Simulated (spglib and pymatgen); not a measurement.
The cell below is in an arbitrary setting: basis, origin, orientation and order of atoms are not standard.

```xyz
30
Lattice="0.0000 3.6814 0.0000 -11.4878 1.8407 0.0000 -11.8748 1.8407 9.8127" Properties=species:S:1:pos:R:3 pbc="T T T"
Hg   -14.8443     5.4771     7.0985
Hg   -15.5502     5.4771     4.6081
O    -16.7376     3.6364     7.9748
O    -18.2389     5.4771     9.3408
O     -8.4984     1.7957     0.0491
O    -12.4812     3.6364     6.5441
O     -8.8824     1.7957     3.7259
O    -19.4135     3.6364     7.4901
O     -7.3003     3.6364     2.5268
O    -11.6064     5.4771     9.1798
O     -6.4255     1.7957     5.1625
O     -8.5281     3.6364     5.4608
O    -10.0213     3.6364     1.8448
O    -13.6570     3.6364     3.7318
O     -5.8207     1.7957     0.9548
O    -10.9810     3.6364     4.2165
O    -12.1556     5.4771     2.3659
O    -14.3321     5.4771     9.1995
O    -10.0243     3.6364     7.9807
O     -4.5746     3.6364     2.5072
O     -1.2112     1.7957     0.9391
O    -10.3787     1.7957     6.2458
V     -8.0179     1.7957     5.5167
V     -9.1641     3.6364     3.2372
V     -1.0764     3.6364     0.3748
V    -18.1381     3.6364     8.8226
V    -10.8888     3.6364     6.1899
V    -21.2305     3.6364     8.4694
V    -12.2565     3.6364     2.8840
V     -5.9556     3.6364     1.5190
```

What is the symmetry of this crystal? Give space group, standard cell and sites.

Monoclinic, point group 2/m, Pearson symbol mS60; the primitive cell holds 30 atoms. Sites, in one of the equivalent choices of origin:

Space group C2/m (No. 12); a = 22.976 Å, b = 3.681 Å, c = 9.820 Å, α = γ = 90.00°, β = 92.26°

```json
[
 {"atom": "V", "site": "4i", "symmetry": "m", "x": "0.1881", "y": "0.0000", "z": "0.5343"},
 {"atom": "V", "site": "4i", "symmetry": "m", "x": "0.3948", "y": "0.0000", "z": "0.0583"},
 {"atom": "V", "site": "4i", "symmetry": "m", "x": "0.2581", "y": "0.0000", "z": "0.2334"},
 {"atom": "V", "site": "4i", "symmetry": "m", "x": "0.1229", "y": "0.0000", "z": "0.1974"},
 {"atom": "Hg", "site": "4i", "symmetry": "m", "x": "0.4825", "y": "0.0000", "z": "0.3731"},
 {"atom": "O", "site": "4i", "symmetry": "m", "x": "0.1807", "y": "0.0000", "z": "0.3332"},
 {"atom": "O", "site": "4i", "symmetry": "m", "x": "0.2288", "y": "0.0000", "z": "0.7168"},
 {"atom": "O", "site": "4i", "symmetry": "m", "x": "0.2896", "y": "0.0000", "z": "0.4600"},
 {"atom": "O", "site": "4i", "symmetry": "m", "x": "0.3380", "y": "0.0000", "z": "0.1610"},
 {"atom": "O", "site": "4i", "symmetry": "m", "x": "0.4566", "y": "0.0000", "z": "0.1590"},
 {"atom": "O", "site": "4i", "symmetry": "m", "x": "0.3997", "y": "0.5000", "z": "0.0008"},
 {"atom": "O", "site": "4i", "symmetry": "m", "x": "0.1264", "y": "0.5000", "z": "0.1446"},
 {"atom": "O", "site": "4i", "symmetry": "m", "x": "0.1194", "y": "0.0000", "z": "0.5704"},
 {"atom": "O", "site": "4i", "symmetry": "m", "x": "0.2184", "y": "0.0000", "z": "0.0915"},
 {"atom": "O", "site": "4i", "symmetry": "m", "x": "0.0634", "y": "0.0000", "z": "0.2838"}
]
```

Structure: Materials Project mp-554760, relaxed with DFT. Analysis: spglib and pymatgen, 0.01 Å.
